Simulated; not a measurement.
Someone proposes this structure and relaxes it. Sb(Me)3, multiplicity 5.

```xyz
13

Sb     0.0334     0.0572     1.1906
C      0.1722    -1.8274     0.0952
H      0.8378    -2.5135     0.6243
H      0.6241    -1.5939    -0.9204
H     -0.8167    -2.2864    -0.0377
C      1.4806     1.0636     0.0486
H      2.4436     0.7165     0.2536
H      1.4747     2.1691     0.2864
H      1.2435     0.9301    -1.0284
C     -1.6349     0.7595     0.0413
H     -2.5748     0.1931     0.2800
H     -1.4461     0.5747    -1.0078
H     -1.8374     1.7573     0.1744
```
Charge 0, spin multiplicity 5.

**Question.** Describe the outcome of relaxing it with B3LYP (VWN5)/def2-TZVP with def2 ECPs, unrestricted.

**Answer.** After 137 energy evaluations the energy has fallen by 605.7 kJ/mol and it ends as a complex of CH3Sb + CH3 + CH3 (closest contact H9···C10 3.2 Å). Against the intended bonding: No longer counted as bonds: Sb1–C2 (2.18 → 6.04 Å), Sb1–C10 (2.14 → 5.36 Å). The end point (C1): very flat minimum (lowest mode 6i cm⁻¹; its symmetry is not resolved).

Final geometry:
```xyz
13

Sb     2.0078     1.1276     2.6445
C      0.1983    -3.6367    -0.5976
H      0.5520    -3.0992     0.2690
H      0.8465    -3.7723    -1.4498
H     -0.8003    -4.0462    -0.6085
C      1.7171     1.9233     0.6267
H      2.3401     1.3718    -0.0775
H      1.9956     2.9769     0.6051
H      0.6700     1.8197     0.3409
C     -2.3759     1.3351    -0.4367
H     -2.6339     1.1273     0.5907
H     -2.0169     0.5411    -1.0737
H     -2.5003     2.3314    -0.8331
```

At this level the state lies 455.1 kJ/mol above the end found at multiplicity 1. At the end point <S²> = 6.01. Spin–orbit coupling is left out, which matters for heavy atoms. Which piece holds the spin is not read from the run. Distances between the pieces and their soft modes are only loosely converged. Bonds are judged by distance (1.2 times the sum of covalent radii, 1.32 for bridging hydrogen, 1.5 where pieces are held stiffly; atoms across a flat four-ring of two O, N, S or halogen bridges, and doubly bridged s-block atoms, are not joined).
